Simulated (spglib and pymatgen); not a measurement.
# Co2P: one structure

```yaml
crystal:
  lattice:
    - [5.70456, 0.00000, 0.00000]
    - [-2.85228, 4.94029, 0.00000]
    - [0.00000, 0.00000, 3.36295]
  atoms:
    - { symbol: Co, position: [0.60414, 0.00000, 0.50000] }
    - { symbol: Co, position: [0.39586, 0.39586, 0.50000] }
    - { symbol: Co, position: [0.00000, 0.60414, 0.50000] }
    - { symbol: Co, position: [0.00000, 0.25813, 0.00000] }
    - { symbol: Co, position: [0.25813, 0.00000, 0.00000] }
    - { symbol: Co, position: [0.74187, 0.74187, 0.00000] }
    - { symbol: P, position: [0.00000, 0.00000, 0.50000] }
    - { symbol: P, position: [0.66667, 0.33333, 0.00000] }
    - { symbol: P, position: [0.33333, 0.66667, 0.00000] }
```

Problem. Give the reciprocal lattice vectors (with 2π) and the volume of the Brillouin zone.

Solution. rows in 1/Å:
```
1.1014  0.6359  0.0000
0.0000  1.2718  0.0000
0.0000  0.0000  1.8684
```

Zone volume 2.617 Å⁻³.

Problem. How many irreducible k-points remain of a Γ-centred 9×9×13 mesh, with time reversal?

Solution. 84 of 1053.

Problem. Give a standard band path and its points in this reciprocal basis.

Solution. Several could match; the one computed here: the path of Hinuma et al. (seekpath, lattice type hP2): Γ–M, M–K, K–Γ, Γ–A, A–L, L–H, H–A, L–M, H–K.

```
point      k1      k2      k3
-----  ------  ------  ------
Γ      0.0000  0.0000  0.0000
M      0.5000  0.0000  0.0000
K      0.3333  0.3333  0.0000
A      0.0000  0.0000  0.5000
L      0.5000  0.0000  0.5000
H      0.3333  0.3333  0.5000
```

Coordinates from mp-13446 of the Materials Project (computed, not measured). (spglib and pymatgen; tolerance 0.01 Å.)
